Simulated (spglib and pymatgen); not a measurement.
## CaInPd in Pnma

Space group Pnma (No. 62); a = 7.310 Å, b = 4.420 Å, c = 8.430 Å, α = 90.00°, β = 90.00°, γ = 90.00°

```csv
atom,site,symmetry,x,y,z
Ca,4c,.m.,0.4670,0.2500,0.3224
In,4c,.m.,0.1448,0.7500,0.4383
Pd,4c,.m.,0.2314,0.2500,0.6281
```

In the conventional cell, repeated periodically, the In atom at (0.1448, 0.7500, 0.4383) of the first cell is removed; no atom relaxes.

Question: Which space group has the crystal after this change?

Answer: Monoclinic, point group m (order 2, from 8), Pearson symbol mP11. Sites in one of the equivalent settings:

Space group Pm (No. 6); a = 7.3100 Å, b = 4.4203 Å, c = 8.4304 Å, α = 90.00°, β = 90.00°, γ = 90.00°

```
atom  site  symmetry       x       y       z
----  ----  --------  ------  ------  ------
Ca      1b         m  0.0330  0.5000  0.8224
Ca      1a         m  0.9670  0.0000  0.1776
Ca      1a         m  0.4670  0.0000  0.3224
Ca      1b         m  0.5330  0.5000  0.6776
In      1a         m  0.8552  0.0000  0.5617
In      1b         m  0.6448  0.5000  0.0617
In      1a         m  0.3552  0.0000  0.9383
Pd      1a         m  0.7314  0.0000  0.8719
Pd      1b         m  0.2686  0.5000  0.1281
Pd      1b         m  0.7686  0.5000  0.3719
Pd      1a         m  0.2314  0.0000  0.6281
```

The structure is the DFT-relaxed one (GGA, GGA+U or r2SCAN) of Materials Project entry mp-620571. By spglib and pymatgen, symprec 0.01 Å.
